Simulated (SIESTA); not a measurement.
Input and output of a relaxation of the atoms for CdTe (R3m, 2 atoms in the cell) (SIESTA).

Computed with SIESTA 5.4.2 with GGA PBE, numerical atomic orbitals DZP, PseudoDojo PBE standard norm-conserving potentials (rewritten from UPF to PSML).

The change in words: one atom moved by 0.15 angstrom; MD.TypeOfRun: default → FIRE; MD.Steps: default → 40; MD.MaxForceTol: default → 0.05 eV/Ang. Reference geometry:
```
CdTe
1.0
    0.00000     3.24972     3.24972
    3.24972     0.00000     3.24972
    3.24972     3.24972     0.00000
Cd Te
1 1
Direct
  0.00000   0.00000   0.00000
  0.25000   0.25000   0.25000
```

Reference input (self-consistent single point, DFT, GGA PBE, numerical atomic orbitals DZP, PseudoDojo PBE standard norm-conserving potentials (rewritten from UPF to PSML)): XC.functional = GGA; XC.authors = PBE; potentials = PseudoDojo PBE standard; PAO.BasisSize = DZP; PAO.EnergyShift = 0.01 Ry; MeshCutoff = 350 Ry; kgrid.MonkhorstPack = 7 7 7; OccupationFunction = FD; ElectronicTemperature = 50 meV; MaxSCFIterations = 150; SCF.Mixer.Method = Broyden; SCF.Mixer.Weight = 0.25. This run's input differs from it in these lines:

```diff
@@ -18,3 +18,3 @@
 %block AtomicCoordinatesAndAtomicSpecies
-     0.000000000    0.000000000    0.000000000  1
+     0.013325000    0.013325000    0.013325000  1
      0.250000000    0.250000000    0.250000000  2
@@ -41,2 +41,5 @@
 Diag.ParallelOverK           true
+MD.TypeOfRun                 FIRE
+MD.Steps                     40
+MD.MaxForceTol               0.05 eV/Ang
 WriteForces                  true
```

Output, abridged:

```
        iscf     Eharris(eV)        E_KS(eV)     FreeEng(eV)     dDmax    Ef(eV) dHmax(eV)
   scf:    1    -7611.114533    -7617.562390    -7617.562390  1.353744 -2.569041 13.061654
   scf:    2    -7621.891334    -7620.077697    -7620.077697  0.266456 -2.878685  4.923403
   scf:    3    -7620.640153    -7620.449072    -7620.449073  0.153671 -3.085966  0.877144
   scf:    4    -7620.443173    -7620.450644    -7620.450646  0.037819 -3.254187  0.620206
   scf:    5    -7620.459930    -7620.456270    -7620.456272  0.017395 -3.236300  0.140148
   [... 4 lines left out ...]
   scf:   10    -7620.456688    -7620.456688    -7620.456689  0.000188 -3.237125  0.000425
   scf:   11    -7620.456688    -7620.456688    -7620.456689  0.000016 -3.237188  0.000322
   scf:   12    -7620.456688    -7620.456688    -7620.456689  0.000012 -3.237232  0.000246
   scf:   13    -7620.456688    -7620.456688    -7620.456689  0.000010 -3.237270  0.000182
SCF Convergence by DM+H criterion
max |DM_out - DM_in|         :     0.0000096515
max |H_out - H_in|      (eV) :     0.0001819082
SCF cycle converged after 13 iterations

Using DM_out to compute the final energy and forces

siesta: E_KS(eV) =            -7620.4567

siesta: E_KS - E_eggbox =     -7620.4567

siesta: Atomic forces (eV/Ang):
     1   -0.592507   -0.592507   -0.592507
     2    0.588484    0.588484    0.588484
   Tot   -0.004023   -0.004023   -0.004023
   Max    0.592507
   Res    0.590499    sqrt( Sum f_i^2 / 3N )
   Max    0.592507    constrained

Stress tensor Voigt[x,y,z,yz,xz,xy] (kbar):      -11.52      -11.52      -11.52      -18.20      -18.20      -18.20
(Free)E + p*V (eV/cell)    -7619.9632
Target enthalpy (eV/cell)    -7620.4567
FIRE: No of elements:      6

   [... lines left out ...]
outcell: Cell volume (Ang**3)        :     68.6385
        iscf     Eharris(eV)        E_KS(eV)     FreeEng(eV)     dDmax    Ef(eV) dHmax(eV)
siesta: FreeEng =     -7620.526081
siesta: Cell volume =         68.638507 Ang**3
siesta:           6.37044198          8.11450683  kBar
   [... lines left out ...]
               5dxz    5dx2-y2
   2 16.160   1.632   0.100   1.319   1.319   1.319   0.079   0.079   0.079
              2.003   2.003   2.002   2.003   2.002   0.053   0.053   0.032

              0.053   0.032

mulliken: Qtot =       36.000

Mulliken Atomic Populations:
Atom #   charge [q] valence [e]  Species
     1     0.159933   19.840067  Cd
     2    -0.159933   16.159933  Te
 Total     0.000000
```

The run converged. 

Summary of the result:
```
Quantity                                                  Value
------------------------------------------------  -------------
Free energy E − TS                                -7620.5261 eV
Top of the valence band (on the code's own zero)       -3.76 eV
Gap on the k-point mesh                                 0.92 eV
Pressure                                               0.64 GPa
Largest force (vector length)                        0.080 eV/Å
Relaxation steps                                              4
```

The starting cell has typed, rounded lattice constants, without a prior relaxation at this level. Its lattice was rescaled by up to half a per cent. For this run, on top of that: one atom moved by 0.15 angstrom. Spin-orbit coupling is off. Values carry the incompleteness of an atom-centred basis.

Cost on one core of a shared machine: roughly 50 s.
